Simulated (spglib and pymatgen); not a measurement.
A powder of Ba₂GdTaO₆ is tetragonal.

Simulated powder pattern, Co Kα, λ = 1.79026 Å (kinematic, ideal powder, no thermal factors, no anomalous dispersion; the 18 strongest lines at most, above 1 %, up to 2θ = 90°):

```json
[
 {"2θ (°)": "20.81", "I/Imax (%)": "1.4"},
 {"2θ (°)": "23.97", "I/Imax (%)": "2.2"},
 {"2θ (°)": "24.13", "I/Imax (%)": "4.1"},
 {"2θ (°)": "34.27", "I/Imax (%)": "100"},
 {"2θ (°)": "34.39", "I/Imax (%)": "51"},
 {"2θ (°)": "49.08", "I/Imax (%)": "14"},
 {"2θ (°)": "49.42", "I/Imax (%)": "27"},
 {"2θ (°)": "55.73", "I/Imax (%)": "1.0"},
 {"2θ (°)": "61.30", "I/Imax (%)": "21"},
 {"2θ (°)": "61.52", "I/Imax (%)": "41"},
 {"2θ (°)": "72.21", "I/Imax (%)": "17"},
 {"2θ (°)": "72.48", "I/Imax (%)": "8.4"},
 {"2θ (°)": "82.16", "I/Imax (%)": "9.5"},
 {"2θ (°)": "82.68", "I/Imax (%)": "9.0"},
 {"2θ (°)": "82.75", "I/Imax (%)": "10.0"}
]
```

Task: Index the lines and give the lattice centring and cell parameters.

Result: Centring I, a = b = 6.0564 Å, c = 8.6215 Å, α = β = γ = 90.00°. Lines: 20.81° (101), 23.97° (002), 24.13° (110), 34.27° (112), 34.39° (200), 49.08° (004), 49.42° (220), 55.73° (130)+(310), 61.30° (204), 61.52° (132)+(312), 72.21° (224), 72.48° (400), 82.16° (116), 82.68° (332), 82.75° (420)+(240). The structure behind the pattern has space group I4/m (No. 87); the lines alone need not fix it.

Structure: Materials Project mp-1205549, relaxed with DFT. Worked out with spglib and pymatgen to 0.01 Å.
